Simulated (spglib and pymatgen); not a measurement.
Space group C2/m (No. 12); a = 10.208 Å, b = 4.122 Å, c = 9.905 Å, α = 90.00°, β = 119.14°, γ = 90.00°

```json
[
 {"atom": "Er", "site": "4i", "symmetry": "m", "x": "0.0020", "y": "0.0000", "z": "0.3287"},
 {"atom": "Er", "site": "4i", "symmetry": "m", "x": "0.1879", "y": "0.0000", "z": "0.1047"},
 {"atom": "Co", "site": "4i", "symmetry": "m", "x": "0.2723", "y": "0.0000", "z": "0.6270"},
 {"atom": "Si", "site": "4i", "symmetry": "m", "x": "0.4958", "y": "0.0000", "z": "0.1250"},
 {"atom": "Si", "site": "4i", "symmetry": "m", "x": "0.3496", "y": "0.0000", "z": "0.4350"}
]
```

List all atoms of the conventional cell.

20 atoms, in fractional coordinates:

```json
[
 {"atom": "Er", "x": "0.0020", "y": "0.0000", "z": "0.3287"},
 {"atom": "Er", "x": "0.4980", "y": "0.5000", "z": "0.6713"},
 {"atom": "Er", "x": "0.5020", "y": "0.5000", "z": "0.3287"},
 {"atom": "Er", "x": "0.9980", "y": "0.0000", "z": "0.6713"},
 {"atom": "Er", "x": "0.1879", "y": "0.0000", "z": "0.1047"},
 {"atom": "Er", "x": "0.3121", "y": "0.5000", "z": "0.8953"},
 {"atom": "Er", "x": "0.6879", "y": "0.5000", "z": "0.1047"},
 {"atom": "Er", "x": "0.8121", "y": "0.0000", "z": "0.8953"},
 {"atom": "Co", "x": "0.2277", "y": "0.5000", "z": "0.3730"},
 {"atom": "Co", "x": "0.2723", "y": "0.0000", "z": "0.6270"},
 {"atom": "Co", "x": "0.7277", "y": "0.0000", "z": "0.3730"},
 {"atom": "Co", "x": "0.7723", "y": "0.5000", "z": "0.6270"},
 {"atom": "Si", "x": "0.0042", "y": "0.5000", "z": "0.8750"},
 {"atom": "Si", "x": "0.4958", "y": "0.0000", "z": "0.1250"},
 {"atom": "Si", "x": "0.5042", "y": "0.0000", "z": "0.8750"},
 {"atom": "Si", "x": "0.9958", "y": "0.5000", "z": "0.1250"},
 {"atom": "Si", "x": "0.1504", "y": "0.5000", "z": "0.5650"},
 {"atom": "Si", "x": "0.3496", "y": "0.0000", "z": "0.4350"},
 {"atom": "Si", "x": "0.6504", "y": "0.0000", "z": "0.5650"},
 {"atom": "Si", "x": "0.8496", "y": "0.5000", "z": "0.4350"}
]
```

Structure: Materials Project mp-568728, relaxed with DFT. By spglib and pymatgen, symprec 0.01 Å.
